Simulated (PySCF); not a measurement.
Gas-phase reaction: Si(CH3)4 + 3 H2CSiH2 ⇌ CH3SiH3 + 3 vinylsilane

Method: PySCF energies (xtb for GFN2) plus ideal-gas RRHO corrections (1 bar). † marks an energy on the PBE0/def2-TZVP geometry and frequencies; other levels use their own. 6-31G* has spherical d functions here. All species are closed-shell singlets. B3LYP is the form with VWN-RPA correlation. H2CSiH2: computed as isolated molecules; such fragments, hydroxides, amides, oligomers or adducts are transient or little studied in the gas. The harmonic model lacks anharmonicity and excited electronic states, which grow with temperature; levels with a mode under 35 cm⁻¹ are left out. Internal rotation in Si(CH3)4, CH3SiH3, vinylsilane is treated as a harmonic vibration of one conformer, which makes the entropy rough.

| level | ΔE electronic, kJ | ΔH°(298 K), kJ | ΔS°(298 K), J/K | ΔG°(2000 K), kJ |
|---|---|---|---|---|
| B3LYP/6-31G* | -124 | -145 | 19 | -170 |
| B3LYP/def2-TZVP† | -114 | -134 | 23 | -166 |
| BLYP/def2-TZVP† | -103 | -123 | 23 | -155 |
| GFN2-xTB | -230 | -259 | 13 | -286 |
| HF/6-31G* | -222 | -240 | 23 | -271 |
| HF/def2-TZVP† | -213 | -233 | 23 | -265 |
| PBE/def2-SVP | -88 | -108 | 21 | -137 |
| PBE/def2-TZVP† | -72 | -91 | 23 | -123 |
| r2SCAN/def2-TZVP† | -78 | -98 | 23 | -130 |
| LDA/def2-TZVP† | -42 | -62 | 23 | -94 |
| ωB97X-V/def2-TZVP† | -121 | -141 | 23 | -173 |
ΔH° is lowest at GFN2-xTB and highest at LDA/def2-TZVP†. No reference value is set beside these.
